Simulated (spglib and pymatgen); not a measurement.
**Ho2Pb2O7 structure problem**

A powder of Ho2Pb2O7 is cubic.

Simulated powder pattern, Fe Kα, λ = 1.93735 Å (kinematic, ideal powder, no thermal factors, no anomalous dispersion; the 18 strongest lines at most, above 1 %, up to 2θ = 90°):

| 2θ (°) | I/Imax (%) |
|---|---|
| 18.16 | 1.5 |
| 35.19 | 2.0 |
| 36.81 | 100 |
| 42.76 | 37 |
| 62.07 | 46 |
| 74.39 | 44 |
| 78.31 | 11 |

### Question
Assign Miller indices and find the cell.

### Answer
With 1/d² = (h² + k² + l²)/a², the values of sin²θ stand in the ratios 3 : 11 : 12 : 16 : 32 : 44 : 48. Centring F, a = 10.6291 Å, b = 10.6291 Å, c = 10.6291 Å, α = 90.00°, β = 90.00°, γ = 90.00°. Lines: 18.16° (111), 35.19° (311), 36.81° (222), 42.76° (400), 62.07° (440), 74.39° (622), 78.31° (444). The structure behind the pattern has space group Fd-3m, origin choice 1 (No. 227); the lines alone need not fix it.

Coordinates from mp-1178175 of the Materials Project (computed, not measured). Analysis: spglib and pymatgen, 0.01 Å.
